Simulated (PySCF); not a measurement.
Gas-phase reaction: 2 GeH3 + 3 Cl2 = 2 GeH2Cl2 + 2 HCl

Computed with PySCF and rigid-rotor harmonic-oscillator thermochemistry at 1 bar. † marks an energy on the PBE0/def2-TZVP geometry and frequencies; other levels use their own. MP2 and CCSD(T) freeze the core. 6-31G* has spherical d functions here. Open shells (unrestricted): GeH3 (multiplicity 2); the rest are closed-shell singlets. B3LYP is the form with VWN-RPA correlation. Ge: all electrons, no relativistic terms. GeH3: computed as isolated molecules; such fragments, hydroxides, amides, oligomers or adducts are transient or little studied in the gas. MP2 isn't extrapolated to the basis-set limit; its ΔH°(298 K) is -1134.9 kJ in def2-SVP and -1121.4 kJ in def2-TZVPP. CCSD(T) isn't extrapolated to the basis-set limit; its ΔH°(298 K) is -1083.8 kJ in def2-SVP and -1075.2 kJ in def2-TZVPP. The harmonic model lacks anharmonicity and excited electronic states, which grow with temperature; levels with a mode under 35 cm⁻¹ are left out.

ΔH° and ΔS° at 298 K: B3LYP/6-31G* -1020 kJ, -153 J/K; CCSD(T)/def2-SVP† -1084 kJ, -152 J/K; HF/6-31G* -1050 kJ, -155 J/K; HF/def2-TZVP† -1040 kJ, -152 J/K; MP2/def2-SVP† -1135 kJ, -152 J/K.

With the heat capacities included, give log10 K (1 bar) at 600, 800, 1000, 1800, 2500 K from B3LYP/6-31G*, CCSD(T)/def2-SVP†, HF/6-31G*, HF/def2-TZVP†, MP2/def2-SVP†.


```tsv
T (K)	B3LYP/6-31G*	CCSD(T)/def2-SVP†	HF/6-31G*	HF/def2-TZVP†	MP2/def2-SVP†
600	80.9	86.5	83.4	82.7	90.9
800	58.8	63.0	60.6	60.1	66.3
1000	45.6	48.9	47.0	46.6	51.6
1800	22.1	24.0	22.8	22.7	25.4
2500	13.9	15.3	14.4	14.4	16.4
```
